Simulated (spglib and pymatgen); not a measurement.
Cs₂AgBiF₆ in Fm-3m

Space group Fm-3m (No. 225); a = b = c = 9.348 Å, α = β = γ = 90.00°

```
atom  site  symmetry       x       y       z
----  ----  --------  ------  ------  ------
Cs      8c      -43m  0.2500  0.2500  0.2500
Ag      4b      m-3m  0.5000  0.5000  0.5000
Bi      4a      m-3m  0.0000  0.0000  0.0000
F      24e      4m.m  0.0000  0.0000  0.2413
```

### Question
Do the factor-group analysis of the Γ-point phonons.

### Answer
Point group m-3m, 10 atoms in the primitive cell, 30 modes. Γ = A1g + Eg + T1g + 2T2g + 5T1u + T2u. Acoustic: T1u. IR active: 4T1u. Raman active: A1g + Eg + 2T2g. Silent: T1g + T2u. (Labels as in phonopy's character tables, standard setting.)

The structure is the DFT-relaxed one (GGA, GGA+U or r2SCAN) of Materials Project entry mp-1114309. By spglib and pymatgen, symprec 0.01 Å.
